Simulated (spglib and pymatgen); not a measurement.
A powder of Ce(GePt)2 is tetragonal.

Simulated powder pattern, Mo Kα, λ = 0.71073 Å (kinematic, ideal powder, no thermal factors, no anomalous dispersion; the 18 strongest lines at most, above 1 %, up to 2θ = 45°):

```
2θ (°)  I/Imax (%)
------  ----------
8.23            13
12.41           13
13.76           37
15.48           67
15.52          100
18.61           88
21.15           45
22.70           23
24.29           40
26.44           33
28.23           20
29.52           21
30.80           29
34.10           22
38.48           20
39.06           15
42.39           15
43.07           14
```

Q: Index the lines and give the lattice centring and cell parameters.

A: Centring P, a = 4.396 Å, b = 4.396 Å, c = 9.900 Å, α = 90.00°, β = 90.00°, γ = 90.00°. Lines: 8.23° (002), 12.41° (102), 13.76° (111), 15.48° (103), 15.52° (112), 18.61° (200), 21.15° (114), 22.70° (105), 24.29° (213), 26.44° (220), 28.23° (116), 29.52° (215), 30.80° (312), 34.10° (314), 38.48° (208), 39.06° (316), 42.39° (420), 43.07° (228). The structure behind the pattern has space group P4/nmm, origin choice 1 (No. 129); the lines alone need not fix it.

Structure: Materials Project mp-20400, relaxed with DFT. Worked out with spglib and pymatgen to 0.01 Å.
